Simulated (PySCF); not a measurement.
Gas-phase reaction: Si2O2 + 2 N → 2 SiN + 2 O

Method: PySCF energies (xtb for GFN2) plus ideal-gas RRHO corrections (1 bar). † marks an energy on the PBE0/def2-TZVP geometry and frequencies; other levels use their own. Open shells (unrestricted): N (multiplicity 4), SiN (multiplicity 2), O (multiplicity 3); the rest are closed-shell singlets. GFN2 has no spin-polarisation term. Spin-orbit splitting is ignored; it lowers the true energy and changes the entropy of O. B3LYP is the form with VWN-RPA correlation. Si2O2: computed as isolated molecules; such fragments, hydroxides, amides, oligomers or adducts are transient or little studied in the gas.

```json
[
 {"level": "B3LYP/def2-TZVP†", "ΔH°(298 K), kJ": "872"},
 {"level": "BLYP/def2-TZVP†", "ΔH°(298 K), kJ": "808"},
 {"level": "GFN2-xTB", "ΔH°(298 K), kJ": "685"},
 {"level": "M06-2X/def2-TZVP†", "ΔH°(298 K), kJ": "…"},
 {"level": "PBE0/def2-QZVP†", "ΔH°(298 K), kJ": "911"},
 {"level": "PBE0/def2-SVP†", "ΔH°(298 K), kJ": "884"},
 {"level": "r2SCAN/def2-TZVP†", "ΔH°(298 K), kJ": "918"},
 {"level": "LDA/def2-TZVP†", "ΔH°(298 K), kJ": "…"},
 {"level": "ωB97M-V/def2-TZVP†", "ΔH°(298 K), kJ": "…"},
 {"level": "ωB97X-V/def2-TZVP†", "ΔH°(298 K), kJ": "…"}
]
```

Problem. Complete the blanks.

Solution. 
- M06-2X/def2-TZVP†, ΔH°(298 K), kJ: 973
- LDA/def2-TZVP†, ΔH°(298 K), kJ: 988
- ωB97M-V/def2-TZVP†, ΔH°(298 K), kJ: 958
- ωB97X-V/def2-TZVP†, ΔH°(298 K), kJ: 953
